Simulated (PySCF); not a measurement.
SiClI3, SMILES Cl[Si](I)(I)I. Geometry: PBE-D3(BJ)/def2-SVP. The def2 effective core potentials stand for the cores of I; spin–orbit coupling is left out.

Task: Give the equilibrium geometry at PBE-D3(BJ)/def2-SVP (PySCF confirms it by a frequency run) as bond lengths and angles, and its point group. (An estimate is asked for; the answer gives what the named calculation found.)

Result: point group C3v.
Atoms: Cl1 Si2 I3 I4 I5. Bond lengths (Å): Cl1–Si2 2.070, Si2–I3 2.456, Si2–I4 2.456, Si2–I5 2.456. Angles (°): Cl1–Si2–I3 108.9, Cl1–Si2–I4 108.9, Cl1–Si2–I5 108.9, I3–Si2–I4 110.1, I3–Si2–I5 110.1, I4–Si2–I5 110.1.
Charge 0, spin multiplicity 1.
